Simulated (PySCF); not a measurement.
Gas-phase reaction: 2 H2S + 2 F ⇌ H2S2 + 2 HF

Energies from PySCF (xtb for GFN2), thermal terms from the rigid-rotor harmonic-oscillator model, ideal gas at 1 bar. † marks an energy on the PBE0/def2-TZVP geometry and frequencies; other levels use their own. MP2 and CCSD(T) freeze the core. Open shells (unrestricted): F (multiplicity 2, electronic degeneracy 6); the rest are closed-shell singlets. GFN2 has no spin-polarisation term. Spin-orbit splitting is ignored; it lowers the true energy and changes the entropy of F. No R ln 2 is added for the mirror-image form of H2S2. MP2 isn't extrapolated to the basis-set limit; its ΔH°(298 K) is -586.0 kJ in def2-SVP and -674.5 kJ in def2-TZVPP. CCSD(T) isn't extrapolated to the basis-set limit; its ΔH°(298 K) is -535.4 kJ in def2-SVP and -613.1 kJ in def2-TZVPP. The harmonic model lacks anharmonicity and excited electronic states, which grow with temperature; levels with a mode under 35 cm⁻¹ are left out. Internal rotation in H2S2 is treated as a harmonic vibration of one conformer, which makes the entropy rough.

ΔH° and ΔS° at 298 K: CCSD(T)/def2-SVP† -535 kJ, -134 J/K; CCSD(T)/def2-TZVPP† -613 kJ, -134 J/K; GFN2-xTB -533 kJ, -130 J/K; HF/def2-TZVP† -349 kJ, -134 J/K; MP2/def2-SVP† -586 kJ, -134 J/K; PBE0/def2-SVP† -574 kJ, -134 J/K.

Problem. With the heat capacities included, give log10 K (1 bar) at 800, 1000, 1200, 1800, 2000 K from CCSD(T)/def2-SVP†, CCSD(T)/def2-TZVPP†, GFN2-xTB, HF/def2-TZVP†, MP2/def2-SVP†, PBE0/def2-SVP†.

Solution. 
```csv
T (K),CCSD(T)/def2-SVP†,CCSD(T)/def2-TZVPP†,GFN2-xTB,HF/def2-TZVP†,MP2/def2-SVP†,PBE0/def2-SVP†
800,27.9,33.0,28.0,15.8,31.3,30.5
1000,20.9,25.0,21.1,11.2,23.6,23.0
1200,16.3,19.7,16.4,8.2,18.5,18.0
1800,8.5,10.7,8.7,3.1,9.9,9.6
2000,6.9,8.9,7.1,2.1,8.2,7.9
```
